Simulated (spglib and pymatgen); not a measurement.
Space group Pc (No. 7); a = 6.312 Å, b = 7.259 Å, c = 8.804 Å, α = γ = 90.00°, β = 134.21°

```
atom  site  symmetry       x       y       z
----  ----  --------  ------  ------  ------
Si      2a         1  0.4992  0.7281  0.2479
H       2a         1  0.0955  0.0849  0.3761
H       2a         1  0.8877  0.0798  0.1140
H       2a         1  0.8418  0.0814  0.7246
H       2a         1  0.1484  0.0828  0.7708
H       2a         1  0.2493  0.4254  0.1101
H       2a         1  0.5347  0.4109  0.3684
H       2a         1  0.5854  0.4071  0.2063
N       2a         1  0.9952  0.0001  0.7472
N       2a         1  0.4651  0.4663  0.2322
F       2a         1  0.5309  0.0377  0.7622
F       2a         1  0.8778  0.7075  0.4454
F       2a         1  0.1207  0.7460  0.0496
F       2a         1  0.4822  0.7293  0.4343
F       2a         1  0.5160  0.7239  0.0609
```

### Question
List the spots of the zero-order Laue zone for the beam along [110].

### Answer
one of each Friedel pair, out to 0.63 1/Å (kinematic intensities, thin crystal, no double diffraction; above 0.5 % of the strongest):

| hkl | g (1/Å) | d (Å) | I (%) |
|---|---|---|---|
| 1 -1 -1 | 0.210 | 4.762 | 100 |
| 1 -1 0 | 0.260 | 3.839 | 49 |
| 1 -1 -2 | 0.266 | 3.764 | 46 |
| 002 | 0.317 | 3.155 | 53 |
| 1 -1 1 | 0.377 | 2.656 | 4.9 |
| 1 -1 -3 | 0.384 | 2.606 | 0.6 |
| 2 -2 -2 | 0.420 | 2.381 | 80 |
| 2 -2 -1 | 0.446 | 2.243 | 1.1 |
| 2 -2 -3 | 0.452 | 2.213 | 1.9 |
| 1 -1 2 | 0.516 | 1.939 | 5.5 |
| 2 -2 0 | 0.521 | 1.920 | 2.7 |
| 1 -1 -4 | 0.524 | 1.910 | 2.8 |
| 2 -2 -4 | 0.531 | 1.882 | 3.1 |
| 2 -2 1 | 0.628 | 1.593 | 1.4 |
| 3 -3 -3 | 0.630 | 1.587 | 19 |
| 004 | 0.634 | 1.578 | 48 |

Structure: Materials Project mp-1219374, relaxed with DFT. Worked out with spglib and pymatgen to 0.01 Å.
